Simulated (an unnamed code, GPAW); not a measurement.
# 2H-VOS under Mo2NOS MXene, AA: simulated STM images, part 2 of 3

What would a tunnelling microscope show on 2H-VOS under Mo2NOS MXene, AA?

GPAW 26.7.0 and the unnamed code; unnamed-code plane waves; layer without images along its normal, relaxation of atoms and in-plane cell, with D3(BJ) dispersion; PAW set soft_1 (the session's first sound run).

So far. Step 2 (Relaxing the atoms): The relaxation lowered the energy of the cell by 0.846 eV.

### Step 3. Plane waves, PBE

The work function is the vacuum plateau of the electrostatic potential less the Fermi level; a dipole layer lets the two faces have plateaus of their own.

This step: GPAW, PAW setups; slab in vacuum (GPAW 26.7.0).

The cell differs from the one that the last finished run ended in (c 45.800 → 29.274 Å).

run.py

```python
import json
import numpy as np
from ase import Atoms
from ase.dft.stm import STM
from gpaw import GPAW, PW

slab = Atoms(
    ['S', 'V', 'O', 'S', 'Mo', 'N', 'Mo', 'O'],
    positions=[
        [0.00000, 1.69553, 9.00000],
        [-0.00000, -0.00000, 10.61660],
        [0.00000, 1.69553, 11.60462],
        [0.00000, 1.69553, 14.69067],
        [1.46837, 0.84777, 16.34600],
        [-0.00000, -0.00000, 17.79973],
        [0.00000, 1.69553, 19.11555],
        [1.46837, 0.84777, 20.27448]],
    cell=[[2.93675, 0.0, -0.0], [-1.46837, 2.5433, -0.0], [-0.0, -0.0, 29.2745]],
    pbc=[True, True, False],
    magmoms=[0.0, 1.0, 0.0, 0.0, 1.0, 0.0, 1.0, 0.0])

slab.calc = GPAW(mode=PW(500), xc='PBE', kpts={'size': (12, 12, 1), 'gamma': True},
                 occupations={'name': 'fermi-dirac', 'width': 0.05}, nbands='160%',
                 convergence={'density': 1e-05}, maxiter=200,
                 poissonsolver={'dipolelayer': 'xy'},
                 symmetry={'tolerance': 1e-3}, txt='slab.txt')
result = {}
energy = slab.get_potential_energy()
fermi = slab.calc.get_fermi_level()
v = slab.calc.get_electrostatic_potential().mean((0, 1)) - fermi
n = slab.calc.get_pseudo_density().mean((0, 1))
L = slab.cell[2, 2]
z = np.arange(len(v)) * L / len(v)
low, high = slab.positions[:, 2].min(), slab.positions[:, 2].max()
below, above = np.interp([low - 6.8, high + 6.8], z, v)
slopes = [np.interp(x, z, np.gradient(v, z)) for x in (low - 6.8, high + 6.8)]
eps = np.array([[slab.calc.get_eigenvalues(k, s) for k in range(len(slab.calc.get_ibz_k_points()))]
                for s in range(slab.calc.get_number_of_spins())]) - fermi
top, bottom = eps[eps < 0].max(), eps[eps > 0].min()
dipole = slab.get_dipole_moment()[2]
print(f'energy {energy:.4f} eV, Fermi level {fermi:.4f} eV, dipole {dipole:.5f} e A')
print(f'potential 6.8 A off the faces, from the Fermi level: lower {below:.4f} eV, upper {above:.4f} eV')
print(f'slope of the potential there: lower {slopes[0]:.5f}, upper {slopes[1]:.5f} eV/A')
print(f'nearest levels on the mesh: {top:.4f} and {bottom:.4f} eV')
print('magnetic moment', round(slab.get_magnetic_moment(), 3))
result.update(energy=energy, fermi=fermi, dipole=dipole, below=below, above=above, slopes=slopes, edges=[top, bottom],
              z=z.tolist(), v=v.tolist(), n=n.tolist(), positions=slab.positions.tolist(),
              forces=slab.get_forces(apply_constraint=False).tolist(), moments=slab.get_magnetic_moments().tolist())

# Images need the states of the whole zone, up to time reversal
slab.calc = slab.calc.fixed_density(symmetry={'point_group': False}, txt='states.txt', nbands='250%',
                                    convergence={'bands': 'CBM+1.3'})
stm = STM(slab)
result['stm'] = []
for bias in [-1.0, 1.0]:
    height = high + 3.5
    current = stm.get_averaged_current(bias, height)
    x, y, h = stm.scan(bias, current)
    i, f = divmod(height / L * stm.ldos.shape[2], 1)
    I = abs((1 - f) * stm.ldos[:, :, int(i)] + f * stm.ldos[:, :, int(i) + 1])
    print(f'bias {bias} V: mean current at 3.5 A {current:.4e}, corrugation {np.ptp(h):.4f} A')
    result['stm'].append(dict(bias=bias, current=current, h=(h - high).tolist(), I=I.tolist()))
json.dump(result, open('result.json', 'w'))
```

Run with:

```sh
$ OMP_NUM_THREADS=1 OPENBLAS_NUM_THREADS=1 python run.py
```

The program printed:

```text
energy -64.2542 eV, Fermi level 1.1392 eV, dipole -0.03715 e A
potential 6.8 A off the faces, from the Fermi level: lower 5.5251 eV, upper 6.4157 eV
slope of the potential there: lower -0.00101, upper 0.00003 eV/A
nearest levels on the mesh: -0.0094 and 0.0102 eV
magnetic moment 0.661
bias -1.0 V: mean current at 3.5 A 2.7556e-06, corrugation 0.1273 A
bias 1.0 V: mean current at 3.5 A 4.0544e-06, corrugation 0.1377 A
```

Numbers from this step:

- dipole along the normal: -0.03715 e·Å
- levels nearest the Fermi level on the mesh: -0.009443, 0.01018 eV from the Fermi level
- upper work function: 6.416 eV
- lower work function: 5.525 eV
- site moments: -0.03138, 0.5507, 0.03137, -1.60e-4, 1.42e-4, 1.34e-5, 0.001287, 5.93e-5 μB
- corrugation -1: 0.1273 Å
- corrugation 1: 0.1377 Å
- sum of the site moments: 0.5521 μB

The electrostatic potential energy of an electron (without an applied field's), less the Fermi level, planar mean oscillates, so the rows of the table below give means over windows of 1 Å about each position, cut where the curve ends. Its maxima inside the range that stand out by 2 % of the span (Å: eV): 9.8: -4.91, 11.3: -10.0, 12.8: 5.29, 15.5: -6.28, 17.3: -5.66, 18.3: -8.03, 19.9: -9.62. Its minima: 9.0: -22.7, 10.6: -18.1, 11.5: -12.6, 14.7: -23.1, 16.4: -27.4, 17.8: -14.2, 19.1: -28.2, 20.2: -12.1.

The electrostatic potential energy of an electron (without an applied field's), less the Fermi level, planar mean by z; means over each step:

```tsv
z (Å)	electrostatic potential energy of an electron (without an applied field's), less the Fermi level, planar mean (eV)
0	5.69
1	5.53
2	5.53
3	5.52
4	5.52
5	5.52
6	5.51
7	5.36
8	1.79
9	-15.9
10	-9.14
11	-13.7
12	-2.46
13	4.93
14	-3.72
15	-14.7
16	-18.4
17	-12.1
18	-10.7
19	-22.3
20	-11.4
21	3.20
22	6.34
23	6.41
24	6.41
25	6.41
26	6.42
27	6.42
28	6.42
29	6.34
```

The pseudo valence density, planar mean oscillates, so the rows of the table below give means over windows of 1 Å about each position, cut where the curve ends. Its maxima inside the range that stand out by 2 % of the span (Å: e/Å³): 9.3: 0.560, 10.6: 2.02, 11.5: 1.01, 15.0: 0.572, 16.3: 1.84, 17.9: 0.768, 19.0: 1.80, 20.3: 0.999. Its minima: 9.9: 0.458, 11.2: 0.887, 13.0: 0.0269, 15.6: 0.531, 17.2: 0.502, 18.3: 0.624, 19.8: 0.767.

The pseudo valence density, planar mean by z; means over each step:

z (Å), pseudo valence density, planar mean (e/Å³) and a bar:
```
        5       0.00 
        6       0.00 
        7       0.01 
        8       0.17 ####
        9       0.48 ###########
       10       0.79 ##################
       11       1.32 #############################
       12       0.55 ############
       13       0.05 #
       14       0.29 #######
       15       0.52 ############
       16       1.16 ##########################
       17       0.80 ##################
       18       0.70 ################
       19       1.35 ##############################
       20       0.91 ####################
       21       0.25 ######
       22       0.01 
       23       0.00
```

Tip height over the top atom over a1 and a2. Sample bias -1 V, constant current at the mean current 3.5 Å over the top atom.

Ten even steps from '0' (3.44 Å) to '9' (3.57 Å):
```
1356544444456531
3566531113566532
5665200002566555
5552001002555777
5430011003458998
5410111014579997
5410000145677776
4410001445665665
5432234555544555
5455545665434566
5566557764334677
5666589754445798
5555799765567997
3335799765679975
1125787655678752
0135555545555531
```
Columns: a1 from 0 to 0.938; rows upwards: a2 from 0 to 0.938.

Local density of states summed over the bias window over a1 and a2. Sample bias -1 V, constant height 3.5 Å over the top atom.

Ten even steps from '0' (1.91 × 1e-6 arbitrary) to '9' (3.07 × 1e-6 arbitrary):
```
2588777777778852
6899865656899864
8898534435898877
8785113115878989
7763122136779999
7754323457799999
7764114677899998
7753135777888887
7765567778877887
7788877888656888
7799779987557899
8898899987678999
8888999988889999
6567899988899987
2247999877899974
0268877777778862
```
Columns: a1 from 0 to 0.938; rows upwards: a2 from 0 to 0.938.

Tip height over the top atom over a1 and a2. Sample bias 1 V, constant current at the mean current 3.5 Å over the top atom.

Values in Å, 16 rows by 16 columns:
```
3.48 3.46 3.46 3.49 3.51 3.51 3.50 3.52 3.52 3.50 3.51 3.51 3.49 3.46 3.46 3.48
3.46 3.46 3.48 3.51 3.52 3.50 3.49 3.49 3.49 3.50 3.52 3.51 3.48 3.46 3.46 3.47
3.48 3.49 3.51 3.52 3.49 3.48 3.47 3.47 3.48 3.49 3.52 3.51 3.49 3.48 3.47 3.47
3.50 3.51 3.52 3.49 3.47 3.47 3.47 3.47 3.47 3.49 3.52 3.51 3.50 3.48 3.44 3.48
3.49 3.51 3.50 3.48 3.47 3.47 3.47 3.47 3.48 3.50 3.51 3.49 3.48 3.48 3.48 3.48
3.48 3.50 3.49 3.47 3.47 3.47 3.47 3.47 3.49 3.50 3.48 3.48 3.52 3.55 3.52 3.48
3.51 3.52 3.49 3.47 3.47 3.47 3.47 3.49 3.52 3.51 3.51 3.54 3.57 3.57 3.54 3.51
3.54 3.52 3.49 3.48 3.47 3.48 3.49 3.52 3.54 3.56 3.56 3.57 3.57 3.57 3.56 3.56
3.51 3.50 3.50 3.49 3.49 3.50 3.50 3.51 3.56 3.57 3.56 3.52 3.52 3.56 3.57 3.56
3.48 3.51 3.52 3.52 3.52 3.51 3.48 3.51 3.56 3.56 3.50 3.48 3.50 3.56 3.56 3.51
3.49 3.51 3.51 3.51 3.51 3.49 3.48 3.54 3.57 3.52 3.48 3.48 3.52 3.57 3.54 3.48
3.50 3.49 3.48 3.49 3.50 3.48 3.52 3.57 3.57 3.52 3.50 3.52 3.57 3.57 3.52 3.48
3.48 3.46 3.46 3.48 3.48 3.48 3.55 3.57 3.57 3.56 3.56 3.57 3.57 3.55 3.48 3.48
3.46 3.46 3.46 3.47 3.44 3.48 3.52 3.54 3.56 3.57 3.56 3.54 3.52 3.48 3.44 3.47
3.48 3.48 3.47 3.47 3.48 3.48 3.48 3.51 3.56 3.56 3.51 3.48 3.48 3.48 3.47 3.47
3.49 3.48 3.46 3.48 3.50 3.49 3.48 3.51 3.54 3.51 3.48 3.49 3.50 3.48 3.46 3.48
```
Columns: a1 from 0 to 0.938; rows upwards: a2 from 0 to 0.938.

Local density of states summed over the bias window over a1 and a2. Sample bias 1 V, constant height 3.5 Å over the top atom.

Ten even steps from '_' (3.33 × 1e-6 arbitrary) to '@' (4.80 × 1e-6 arbitrary):
```
::__..==++++++++++++++++==..__::
::..--++**++======++**++--..::--
--==++**==--------==**++==--====
==++**==::......::==**++========
==++++--..____..--++++==--====--
--++==--..__..--==++----++**++--
++++==--....--==++++++##@@@@##++
**++==--::--==++**##@@@@@@@@@@##
++++++====++++++##@@@@****@@@@##
--++******++--++@@@@==::==@@@@++
==++++++++==--##@@**::::**@@##--
====--====--++@@@@**==**@@@@++--
--....--====**@@@@@@@@@@@@**====
::__::======++##@@@@@@##++======
::::--====----++####++----====--
--::::--====--++**++--====--::::
```
Columns: a1 from 0 to 0.938; rows upwards: a2 from 0 to 0.938.

Site moment by atom:

```tsv
atom	site moment (μB)
S1	-0.031
V2	0.551
O3	0.031
S4	0.000
Mo5	0.000
N6	0.000
Mo7	0.001
O8	0.000
```

Force by atom:

```tsv
atom	x (eV/Å)	y (eV/Å)	z (eV/Å)	size
S1	0.000	0.000	-0.226	0.226
V2	0.000	0.000	-0.165	0.165
O3	0.000	0.000	0.226	0.226
S4	0.000	0.000	-0.050	0.050
Mo5	0.000	0.000	-0.002	0.002
N6	0.000	0.000	-0.011	0.011
Mo7	0.000	0.000	0.193	0.193
O8	0.000	0.000	0.038	0.038
```

The potential is flat to 0.001 eV/Å where it is read, so the vacuum is wide enough. The geometry is the other program's minimum (found with a dispersion term); here the largest force on a free atom is 0.23 eV/Å.

(Part 2 of 3 ends here.)

[Logs are printed without paths, hosts, clocks, repeated set-up lines and the standing remarks that a program may print on its own settings, such as how far it seeks lower states.]

[Hosts, paths, dates, database ids (printed as entryN), source tags and the programs' standing remarks are cut or masked in the printed files.]
